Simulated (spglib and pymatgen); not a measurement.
**HfBe$_{2}$ in P6/mmm**

```cif
data_Be2Hf
_chemical_formula_sum 'Hf1 Be2'
_space_group_name_H-M_alt 'P6/mmm'
_space_group_IT_number 191
_space_group_name_Hall '-P 6 2'
_cell_length_a 3.77950
_cell_length_b 3.77950
_cell_length_c 3.16996
_cell_angle_alpha 90.000
_cell_angle_beta 90.000
_cell_angle_gamma 120.000
loop_
_atom_site_label
_atom_site_type_symbol
_atom_site_symmetry_multiplicity
_atom_site_Wyckoff_symbol
_atom_site_fract_x
_atom_site_fract_y
_atom_site_fract_z
_atom_site_occupancy
Hf1 Hf 1 a 0.00000 0.00000 0.00000 1
Be1 Be 2 d 0.33333 0.66667 0.50000 1
```

Q: How many optical modes are there at Γ, of which symmetry, and which show in IR and Raman spectra?

A: Point group 6/mmm, 3 atoms in the primitive cell, 9 modes. Γ = B1g + E2g + 2A2u + 2E1u. Acoustic: A2u + E1u. IR active: A2u + E1u. Raman active: E2g. Silent: B1g. (Labels as in phonopy's character tables, standard setting.)

Q: State what symmetry allows for the dielectric, piezoelectric and elastic tensors.

A: 
| Quantity | Result |
|---|---|
| Point group | 6/mmm |
| Centre of inversion | yes |
| Chiral (Sohncke) group | no |
| Spontaneous polarisation | forbidden |
| Dielectric tensor | 2 independent; non-zero ε11, ε22, ε33 |
| Piezoelectric tensor | all zero |
| Elastic tensor | 5 independent; non-zero C11, C12, C13, C22, C23, C33, C44, C55, C66 |

(Cartesian frame: a along x, b in the xy plane; Voigt indices.)

Coordinates from mp-2553 of the Materials Project (computed, not measured). Analysis: spglib and pymatgen, 0.01 Å.
